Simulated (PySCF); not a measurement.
Gas-phase reaction: Si3O3 + 2 (H2SiO)3 → 3 SiO(OH)2 + 6 SiH

Method: PySCF energies (xtb for GFN2) plus ideal-gas RRHO corrections (1 bar). † marks an energy on the PBE0/def2-TZVP geometry and frequencies; other levels use their own. 6-31G* has spherical d functions here. Open shells (unrestricted): SiH (multiplicity 2, electronic degeneracy 4); the rest are closed-shell singlets. GFN2 has no spin-polarisation term. Spin-orbit splitting is ignored; it lowers the true energy and changes the entropy of SiH. Si3O3, (H2SiO)3, SiO(OH)2: computed as isolated molecules; such fragments, hydroxides, amides, oligomers or adducts are transient or little studied in the gas. The harmonic model lacks anharmonicity and excited electronic states, which grow with temperature; levels with a mode under 35 cm⁻¹ are left out. Internal rotation in SiO(OH)2 is treated as a harmonic vibration of one conformer, which makes the entropy rough. Soft modes under 120 cm⁻¹ make the harmonic entropy rough for Si3O3, (H2SiO)3.

| level | ΔE electronic, kJ | ΔH°(298 K), kJ | ΔS°(298 K), J/K | ΔG°(800 K), kJ |
|---|---|---|---|---|
| GFN2-xTB | 3168 | 3137 | 1028 | 2317 |
| HF/6-31G* | 2753 | 2715 | 1045 | 1872 |
| HF/def2-TZVP† | 2780 | 2750 | 1032 | 1921 |
| r2SCAN/def2-TZVP† | 2995 | 2964 | 1032 | 2135 |
| ωB97X-V/def2-TZVP† | 3067 | 3037 | 1032 | 2208 |
ΔH° is lowest at HF/6-31G* and highest at GFN2-xTB. No reference value is set beside these.
